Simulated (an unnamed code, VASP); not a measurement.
## Cross-check of Cr2Mo (Cr2Mo in the C11b ordering) between VASP and the unnamed code

Aim: how closely do two programs agree when they are given the same cell, functional and k mesh? The cell is generated by rule, not measured, and may not be a known phase. The cell is taken from a series of runs on this material, whose earlier steps may have relaxed, scaled, displaced or heated it; both programs get it as it stands.

Method: plane waves, with VASP 6.6.1 beside it; PBE, in the unnamed code.

## Step 1: The structure

It takes space group I4/mmm (No. 139, tetragonal). Conventional cell: a = 2.975 Å, b = 2.975 Å, c = 8.927 Å, α = 90.00°, β = 90.00°, γ = 90.00°. Nearest to Mo lie 8 Cr at 2.58 Å. Nearest to Cr lie 4 Mo at 2.58 Å and 4 Cr at 2.58 Å. Farther neighbours are not listed.

## Step 2: unnamed code: relaxation of cell and atoms, PBE, pair 1

The unnamed code runs on its default PAW (the set named soft_2) files.

The relaxed volume is the usual yardstick between codes: in a stiff, nearly cubic crystal its relative difference is about their pressure difference at one cell divided by the bulk modulus.

input.yaml reads:

```yaml
crystal:
  lattice:
    - [2.9755, 0.0, 0.0]
    - [0.0, 2.9755, 0.0]
    - [1.48775, 1.48775, 4.46325]
  atoms:
    - { symbol: Mo, position: [0.0, 0.0, 0.0] }
    - { symbol: Cr, position: [0.66666667, 0.66666667, 0.66666667] }
    - { symbol: Cr, position: [0.33333333, 0.33333333, 0.33333333] }
kpoints:
  mp_grid: { grid: [8, 8, 8] }
hamiltonian:
  xc: pbe
scf:
  occupations: { method: gaussian, width: 0.1 }
output:
  forces: true
  stress: true
  eigenvalues: true
relax:
  adjacent_minimum: "off"
  f_tol: 0.05
  max_steps: 80
  cell: { stress_tol: 0.5 }
```

The run is started by

```
$ dft run input.yaml --threads 4 --pin off --max-ram 8192MiB --backend cpu --events-out ev --progress --plain --runs-dir out
```

Numbers of over 12 decimals in the logs are rounded to 6 here.

The program printed:

```text
The last accepted step is kept in <dir> (removed where the run ends without a failure and the disk answers)
Engine: dft, x86_64-unknown-linux-gnu
Pseudopotentials: kind: paw
Pseudopotential: Mo, paw, valence charge 14, recommended cutoff 420 eV (normal), Mo.paw
Pseudopotential: Cr, paw, valence charge 14, recommended cutoff 420 eV (normal), Cr.paw
Functional definition: PBE
  parameter kappa = 0.804
  parameter beta = 0.066725
  exchange = pbe_x(kappa = kappa, mu = beta*pi^2/3)
  correlation = pbe_c(beta = beta)
Crystal: 3 atoms, lattice volume = 39.516 Å³
Basis set: ecut = 420 eV, 747 PW (Γ), exchange–correlation on 40×40×72 points (8 copies of the dense FFT grid, shifted against one another)
Bands: 26, of which v1, the nominal top of the filled ones, is band 21 counted from 1 (20 counted from 0)
Symmetry: 16 space group operations
Space group: I4/mmm (ITA 139), of the structure as read, at distance tolerance 3.4e-5 Å
k-points: 59 of 512
Non-local potential: Mo, projectors of the file, l = 0: 3, l = 1: 2, l = 2: 2, l = 3: 1
Non-local potential: Cr, projectors of the file, l = 0: 3, l = 1: 2, l = 2: 3, l = 3: 1
PAW form: soft (Blöchl's): semilocal exchange-correlation on the pseudo side does not see the compensation charge
PAW one-centre angular grid: Mo, 590 points (default); XC on 64 Gauss nodes
PAW one-centre angular grid: Cr, 590 points (default); XC on 64 Gauss nodes
Initial density: superposition of atomic densities (neutral atoms: chi_scale 0, normalization atom), corrected by the library's trained network
Initial wavefunctions: pseudopotential atomic-orbital guess
Functional: x = pbe(κ = 0.804, μ = 0.219515), c = pbe(β = 0.066725)
SCF iter   1: F=—  HF=-11711.233773 eV  |F-HF|=—  |Δ(HF+E_count)|=         —  Δρ=3.90e-3  dr2=7.29e-3  ethr=1.77e-3  ⟨swp⟩=3.9  Hψ=5216  notcnv=0
preconditioner: auto → Kerker (q_TF=auto, 2.756 Å⁻¹)  [metal: Δε(μ)=0.027 eV  Ē_g=3.609 eV  σ=0.100 eV  W_gap=0.15  n_scr=10 (ndim 8)  ℏωp=25.1 eV  f_vac=0.000  D(μ)=2.97/eV (n_scr^D=32)]
SCF iter   2: F=—  HF=-11711.235562 eV  |F-HF|=—  |Δ(HF+E_count)|=   1.79e-3  Δρ=2.07e-3  dr2=1.74e-3  ethr=1.73e-5  ⟨swp⟩=2.0  Hψ=2428  notcnv=0
SCF iter   3: F=—  HF=-11711.235621 eV  |F-HF|=—  |Δ(HF+E_count)|=   5.87e-5  Δρ=3.08e-4  dr2=6.48e-5  ethr=4.15e-6  ⟨swp⟩=2.0  Hψ=1970  notcnv=0
SCF iter   4: F=—  HF=-11711.235574 eV  |F-HF|=—  |Δ(HF+E_count)|=   4.69e-5  Δρ=7.25e-5  dr2=2.88e-6  ethr=1.54e-7  ⟨swp⟩=2.0  Hψ=2009  notcnv=0
iter 5 did not close the SCF: its close was put off for the readings that it lacked (scf_convergence_deferred on its scf_iter line)
SCF iter   5: F=-11711.235574 eV  HF=-11711.235574 eV  |F-HF|=2.69e-8  |Δ(HF+E_count)|=   3.79e-7  Δρ=1.02e-5  dr2=4.84e-8  ethr=6.87e-9  ⟨swp⟩=2.0  Hψ=2045  notcnv=0
SCF iter   6: F=-11711.235574 eV  HF=-11711.235574 eV  |F-HF|=2.08e-8  |Δ(HF+E_count)|=   2.66e-9  Δρ=7.95e-6  dr2=2.39e-8  ethr=1.15e-10  ⟨swp⟩=3.1  Hψ=5121  notcnv=0
SCF 1 converged in 6 iterations: F = -11711.235574 eV  dr2 = 2.39e-8
  greatest PAW one-centre occupation: 1.000 electrons in one spin orbital (limit 2), on the Cr atom at site 2 (counted from 0), in its partial waves of l = 0
relax step   1: F+E_penalty+E_count = -11711.23557378 eV  Δ(F+E_penalty+E_count) = +0.000e0 eV  max|allowed force component| = 7.485e-1 eV/Å  Δτ_max = 0.0000 Å  P = -1.189 GPa  Ω = 39.516 Å³  (6 SCF iters, dr2 threshold 1.00e-7 eV, accepted)
[...]
relax step   3: F+E_penalty+E_count = -11711.27016419 eV  Δ(F+E_penalty+E_count) = -9.618e-3 eV  max|allowed force component| = 2.326e-2 eV/Å  Δτ_max = 0.0087 Å  P = +0.982 GPa  Ω = 39.048 Å³  energy of the carried Pulay correction = +2.087e-4 eV  (6 SCF iters, dr2 threshold 3.00e-7 eV, accepted)
[...]
relax step   4: F+E_penalty+E_count = -11711.27089652 eV  Δ(F+E_penalty+E_count) = -7.323e-4 eV  max|allowed force component| = 9.612e-3 eV/Å  Δτ_max = 0.0029 Å  P = +0.075 GPa  Ω = 39.192 Å³  energy of the carried Pulay correction = +1.441e-4 eV  (6 SCF iters, dr2 threshold 3.00e-7 eV, accepted)
[...]
relax step   5: F+E_penalty+E_count = -11711.27077248 eV  Δ(F+E_penalty+E_count) = +1.240e-4 eV  max|allowed force component| = 9.640e-3 eV/Å  Δτ_max = 0.0000 Å  P = +0.072 GPa  Ω = 39.192 Å³  stress off target by 1.03e-1 GPa  SCF on the basis re-selected at this cell (its energy is not comparable with the rows above)  (7 SCF iters)
basis re-selected at this cell: Δ(F+E_penalty+E_count) = +1.240e-4 eV, ΔP = -0.003 GPa vs the last step (what re-selecting the basis moved, of the pressure what is left beyond the Pulay correction that the steps carried, after the strain that the cell walked since its last selection, with what the two solves' SCF thresholds leave and, on support functions, any second-order correction that the steps lacked; it is no m [...]
SCF converged after 7 iterations
Free energy (F): -11711.270772 eV
Harris-Foulkes:  -11711.270772 eV  (|F-HF|=1.82e-12)
Internal energy: -11711.257417 eV  (E = F + TS)
E sigma→0 (E₀):  -11711.264095 eV
Entropy (-TS):   -0.013355 eV (-4.452 meV/atom)
Fermi energy:    19.842036 eV
--- Per-component energies (eV) ---
  E_band       = -349.338840
  E_kinetic    = 1127.541867
  E_local      = -3220.435696  (includes V_loc(G=0)·N_el)
  E_nonlocal   = 299.315460
  E_hartree    = 1326.416133
  E_xc         = -463.848283
  E_vxc        = -586.719810  (∫ρ·V_xc dr)
  E_paw        = -5590.594373  (= ΣΔE_a)
  E_vpaw       = -621.873698  (= ΣTr[D̂ρ^β])
  E_aug_tail   = 0.000771  (compensation charges beyond the density's cutoff)
  E_ewald      = -5189.653297
  E_smearing   = -0.013355  (= −TS)
  E_closure    = 0.000000  (closes the sum)
  Σ components = -11711.270772   (vs F -11711.270772, Δ=0.00e0)
--- Forces (eV/Å), atoms counted from 1 ---
  atom   1  Mo     0.00000000    -0.00000000     0.00000000
  atom   2  Cr     0.00000000     0.00000000    -0.00963994
  atom   3  Cr     0.00000000     0.00000000     0.00963994
  max |Σ_I F_I| component: 6.31e-30 eV/Å
--- Stress (GPa, compression-positive) ---
        0.102687       0.000000       0.000000
        0.000000       0.102687       0.000000
        0.000000       0.000000       0.009756
  P = ⅓ Tr σ = 0.0717 GPa (0.717 kbar)
--- Band table (eV; the first three rows and the last of 59) ---
  k-point 0: bands = [... 17 lower, 18.7907, 18.8636, 18.8636, 20.1656, 20.1656, 20.6549, 20.6549, 20.9872, ... 1 higher]
  k-point 1: bands = [... 17 lower, 18.8426, 18.8488, 18.8488, 19.7675, 19.7675, 20.9228, 20.9314, 21.0228, ... 1 higher]
  k-point 2: bands = [... 17 lower, 18.8125, 18.8125, 18.9925, 19.3465, 19.3465, 20.5570, 20.5770, 21.1032, ... 1 higher]
  k-point 58: bands = [... 17 lower, 17.7507, 17.7507, 19.8052, 19.8052, 20.8343, 20.9376, 20.9947, 21.0190, ... 1 higher]
--- Relaxed structure (4 steps of the walk, 4 accepted, 1 SCFs on fresh bases) ---
  F+E_penalty+E_count = -11711.27077248 eV   max|allowed force component| = 9.640e-3 eV/Å   (the final SCF, on the basis selected at the relaxed cell)
  cell:  # Å, volume = 39.1920 Å³
    - [2.973026, 0, 0.0]
    - [0, 2.973026, 0.0]
    - [1.486513, 1.486513, 4.434046]
  atoms:
    - { symbol: Mo, position: [0, 0, -1.2955607654936104e-19] }
    - { symbol: Cr, position: [0.671302, 0.671302, 0.657396] }
    - { symbol: Cr, position: [0.328698, 0.328698, 0.342604] }
```

Run time: 4 s. Hardware: 4 threads of Intel Xeon Platinum 8375C at 2.90GHz (Ice Lake), shared host; peak memory 0.46 GiB.

In the SCF lines HF is the Harris–Foulkes energy and dr2 the Hartree energy of the density residual, in eV; the loop may stop once dr2 is under the threshold and the program's other checks hold. Hψ counts applications of the Hamiltonian.

## Step 3: VASP: relaxation of cell and atoms, PBE, pair 1

The same cell, functional, mesh and smearing now go to VASP, with its own data sets.

Lines of VASP's logs that name or quote its potential files are left out.

INCAR reads:

```
SYSTEM = Cr2Mo
PREC = Accurate
ENCUT = 500
EDIFF = 1E-07
NELM = 120
ISMEAR = 0
SIGMA = 0.1
LREAL = .FALSE.
ALGO = Normal
GGA = PE
NBANDS = 25
LASPH = .TRUE.
LORBIT = 11
LWAVE = .FALSE.
LCHARG = .FALSE.
ISIF = 3
IBRION = 2
NSW = 80
EDIFFG = -0.005
GGA_COMPAT = .FALSE.
NELMIN = 4
KPAR = 2
```

POSCAR reads:

```
Cr2Mo
1.0
    2.9755000000      0.0000000000      0.0000000000
    0.0000000000      2.9755000000      0.0000000000
    1.4877500000      1.4877500000      4.4632500000
Mo Cr
1 2
Direct
    0.0000000000      0.0000000000      0.0000000000
    0.6666666667      0.6666666667      0.6666666667
    0.3333333333      0.3333333333      0.3333333333
```

KPOINTS reads:

```
Automatic mesh
0
Gamma
8 8 8
0 0 0
```

PAW data sets: Mo_sv and Cr_pv (PBE family, release 64).

The run is started by

```
$ mpirun -np 2 vasp_std
```

The program printed:

```text
[banner, memory and clock lines left out]
running    2 mpi-ranks, on    1 nodes
 distrk:  each k-point on    1 cores,    2 groups
 distr:  one band on    1 cores,    1 groups

 POSCAR found type information on POSCAR MoCr
 POSCAR found :  2 types and       3 ions
 LDA part: xc-table for (Slater+PW92), standard interpolation
 POSCAR, INCAR and KPOINTS ok, starting setup
 FFT: planning ... GRIDC
 FFT: planning ... GRID_SOFT
 FFT: planning ... GRID
 WAVECAR not read
 entering main loop
       N       E                     dE             d eps       ncg     rms          rms(c)
DAV:   1     0.443480419325E+03    0.44348E+03   -0.21224E+04  2950   0.175E+03
DAV:   2    -0.113189976789E+02   -0.45480E+03   -0.44652E+03  3007   0.528E+02
DAV:   3    -0.338029179524E+02   -0.22484E+02   -0.21875E+02  3673   0.122E+02
DAV:   4    -0.344104194766E+02   -0.60750E+00   -0.60276E+00  3349   0.187E+01
DAV:   5    -0.344242903386E+02   -0.13871E-01   -0.13848E-01  3959   0.284E+00    0.248E+01
DAV:   6    -0.377631403524E+02   -0.33389E+01   -0.90978E+01  3949   0.700E+01    0.250E+01
DAV:   7    -0.302512410471E+02    0.75119E+01   -0.67183E+01  4023   0.467E+01    0.724E+00
DAV:   8    -0.297379906534E+02    0.51325E+00   -0.36566E+00  3921   0.123E+01    0.228E+00
DAV:   9    -0.297081296951E+02    0.29861E-01   -0.16317E-01  3367   0.282E+00    0.144E+00
DAV:  10    -0.297055617647E+02    0.25679E-02   -0.91006E-03  3650   0.884E-01    0.570E-01
DAV:  11    -0.297043912375E+02    0.11705E-02   -0.73810E-03  4355   0.562E-01    0.111E-01
DAV:  12    -0.297042988305E+02    0.92407E-04   -0.96571E-04  3788   0.195E-01    0.363E-02
DAV:  13    -0.297042856895E+02    0.13141E-04   -0.57069E-05  4102   0.519E-02    0.120E-02
DAV:  14    -0.297042836090E+02    0.20804E-05   -0.10772E-05  3862   0.267E-02    0.348E-03
DAV:  15    -0.297042833484E+02    0.26065E-06   -0.55694E-07  2976   0.694E-03    0.719E-04
DAV:  16    -0.297042833616E+02   -0.13268E-07   -0.30539E-08  1634   0.158E-03
   1 F= -.29704283E+02 E0= -.29696668E+02  d E =-.297043E+02
[...]
2 F= -.29736993E+02 E0= -.29730737E+02  d E =-.327097E-01
[...]
3 F= -.29737218E+02 E0= -.29730873E+02  d E =-.329348E-01
[...]
4 F= -.29736309E+02 E0= -.29729658E+02  d E =0.908767E-03
[...]
5 F= -.29740169E+02 E0= -.29733704E+02  d E =-.295124E-02
[...]
6 F= -.29740902E+02 E0= -.29734003E+02  d E =-.732481E-03
 trial-energy change:   -0.000732  1 .order   -0.000732   -0.001725    0.000261
 step:   0.7640(harm=  0.7640)  dis= 0.00230  next Energy=   -29.740919 (dE=-0.749E-03)
 bond charge predicted
       N       E                     dE             d eps       ncg     rms          rms(c)
DAV:   1    -0.297410335814E+02   -0.13165E-03   -0.75344E-03  3448   0.120E+00    0.974E-02
DAV:   2    -0.297410077634E+02    0.25818E-04   -0.12092E-03  3867   0.309E-01    0.799E-02
DAV:   3    -0.297409540131E+02    0.53750E-04   -0.75182E-04  4087   0.180E-01    0.531E-02
DAV:   4    -0.297409186196E+02    0.35393E-04   -0.13806E-04  4145   0.939E-02    0.144E-02
DAV:   5    -0.297409178776E+02    0.74199E-06   -0.66825E-06  3286   0.234E-02    0.444E-03
DAV:   6    -0.297409176577E+02    0.21993E-06   -0.83659E-07  3962   0.670E-03    0.255E-03
DAV:   7    -0.297409176422E+02    0.15463E-07   -0.75809E-08  1521   0.334E-03
   7 F= -.29740918E+02 E0= -.29734078E+02  d E =-.748224E-03
 curvature:  -0.45 expect dE=-0.296E-06 dE for cont linesearch -0.602E-08
 trial: gam= 0.00366 g(F)=  0.247E-07 g(S)=  0.637E-06 ort = 0.556E-05 (trialstep = 0.856E+00)
 search vector abs. value=  0.733E-06
 reached required accuracy - stopping structural energy minimisation
```

OUTCAR, selected parts (step 3):

```text
ion  position               nearest neighbor table
   1  0.000  0.000  0.000-   2 2.58   3 2.58   2 2.58   2 2.58   3 2.58   3 2.58   2 2.58   3 2.58
                             3 2.98   2 2.98
   2  0.667  0.667  0.667-   1 2.58   3 2.58   1 2.58   1 2.58   1 2.58   3 2.58   3 2.58   3 2.58
                             3 2.98   1 2.98
   3  0.333  0.333  0.333-   1 2.58   2 2.58   1 2.58   1 2.58   1 2.58   2 2.58   2 2.58   2 2.58
                             2 2.98   1 2.98

  LATTYP: Found a body centered tetragonal cell.
 ALAT       =     2.9755000000
 C/A-ratio  =     3.0000000000

 Subroutine GETGRP returns: Found 16 space group operations
 (whereof 16 operations were pure point group operations)

The static configuration has the point symmetry D_4h.

 Found     59 irreducible k-points:

   k-points           NKPTS =     59   k-points in BZ     NKDIM =     59   number of bands    NBANDS=     25

   dimension x,y,z NGX =    24 NGY =   24 NGZ =   36
   dimension x,y,z NGXF=    48 NGYF=   48 NGZF=   72

   ENCUT  =  500.0 eV  36.75 Ry    6.06 a.u.   5.43  5.43  9.00*2*pi/ulx,y,z

   NELECT =      38.0000    total number of electrons

 k-points in reciprocal lattice and weights: Automatic mesh
   0.00000000  0.00000000  0.00000000       0.002
   0.12500000  0.00000000  0.00000000       0.016
   0.25000000  0.00000000  0.00000000       0.016
   0.37500000  0.00000000  0.00000000       0.016
   0.50000000  0.00000000  0.00000000       0.008
   0.12500000  0.12500000  0.00000000       0.016
   0.25000000  0.12500000  0.00000000       0.031
   0.37500000  0.12500000 -0.00000000       0.031
   0.50000000  0.12500000 -0.00000000       0.031
[...]
-0.12500000 -0.12500000  0.37500000       0.008
   0.00000000  0.00000000  0.50000000       0.002

 average (electrostatic) potential at core
       1 -70.1139       2 -65.4449       3 -65.4449

 E-fermi :  11.4547

 k-point     1 :       0.0000    0.0000    0.0000
  band No.  band energies     occupation
    ...
     14       8.4200      2.00000
     15       8.5322      2.00000
     16      10.4052      2.00000
     17      10.4805      2.00000
     18      10.4805      2.00000
     19      11.7721      0.00001
     20      11.7721      0.00001
     21      12.2731      0.00000
     22      12.2731      0.00000
     23      12.5930      0.00000
    ...

 k-point     2 :       0.1250    0.0000    0.0000
  band No.  band energies     occupation
    ...
     15       8.7710      2.00000
     16      10.3403      2.00000
     17      10.4553      2.00000
     18      10.6540      2.00000
     19      11.0005      2.00000
     20      11.5793      0.07811
     21      11.6076      0.03055
     22      12.0633      0.00000
     23      12.3506      0.00000
     24      12.7299      0.00000
    ...

 k-point     3 :       0.2500    0.0000    0.0000
  band No.  band energies     occupation
    ...
     16       9.8363      2.00000
     17      10.1668      2.00000
     18      10.3710      2.00000
     19      10.8780      2.00000
     20      11.2506      1.99611
     21      11.7293      0.00010
     22      11.7680      0.00001
     23      11.8201      0.00000
     24      12.9824      0.00000
     25      14.2708      0.00000

  Total        0.0026205      0.0026205      0.0050880      0.0000000      0.0000000     -0.0000000
  in kB        0.1071711      0.1071711      0.2080809      0.0000000      0.0000000     -0.0000000
  external PRESSURE =       0.1408077 kB  Pullay stress =       0.0000000 kB

  energy-cutoff  :      500.00
  volume of cell :       39.18
      direct lattice vectors                 reciprocal lattice vectors
     2.972678676 -0.000000000 -0.000000000     0.336396937 -0.000000000 -0.112782452
    -0.000000000  2.972678676 -0.000000000    -0.000000000  0.336396937 -0.112782452
     1.486339338  1.486339338  4.433313790     0.000000000  0.000000000  0.225564904

 POSITION                                       TOTAL-FORCE (eV/Angst)
 -----------------------------------------------------------------------------------
      0.00000      0.00000     -0.00000         0.000000     -0.000000      0.000000
      2.97268      2.97268      2.91300        -0.000000     -0.000000     -0.000506
      1.48634      1.48634      1.52031         0.000000      0.000000      0.000506
 -----------------------------------------------------------------------------------
    total drift:                               -0.000000     -0.000000      0.000000

  FREE ENERGIE OF THE ION-ELECTRON SYSTEM (eV)
  ---------------------------------------------------
  free  energy   TOTEN  =       -29.7409176422 eV

  energy  without entropy=      -29.7272391571  energy(sigma->0) =      -29.73407840

 reached required accuracy - stopping structural energy minimisation

 total charge
# of ion       s       p       d       tot
------------------------------------------
    1        2.402   6.229   3.939  12.571
    2        0.422   6.371   4.183  10.976
    3        0.422   6.371   4.183  10.976
--------------------------------------------------
tot          3.246  18.972  12.306  34.524

[... 3 further parts left out ...]
```

This run has no spin polarisation, so a moment on Cr, if there is one, isn't seen. The run keeps the 16 symmetry operations of its start, so it cannot find a distortion of lower symmetry.

## Step 4: Comparison

Known differences besides the potentials themselves: the data sets hold 42 valence electrons in the unnamed code (on its default PAW (the set named soft_2) files) and 38 in VASP; the cutoff is 420 eV in the unnamed code and 500 eV in VASP; the unnamed code adds a Pulay correction to the stress that steers its cell, VASP none. Total energies have different zeros and are not compared.

Both answers:

| quantity | unnamed code | VASP | difference |
| --- | --- | --- | --- |
| volume (Å³) | 39.19 | 39.18 | +0.04 % |
| edge a after relaxation, in the typed setting (Å) | 2.973 | 2.973 | +0.01 % |
| edge c after relaxation, in the typed setting (Å) | 4.907 | 4.906 | +0.02 % |

[end of part 1 of 2]

[Lines on the potential files, build, host, timing and source positions are cut from VASP's logs without a mark.]

[Logs are printed without paths, hosts, clocks, repeated set-up lines and the standing remarks that a program may print on its own settings, such as how far it seeks lower states.]

[Hosts, paths, dates, database ids (printed as entryN), source tags and the programs' standing remarks are cut or masked in the printed files.]

[VASP runs that did not converge can be left out without a line of their own.]
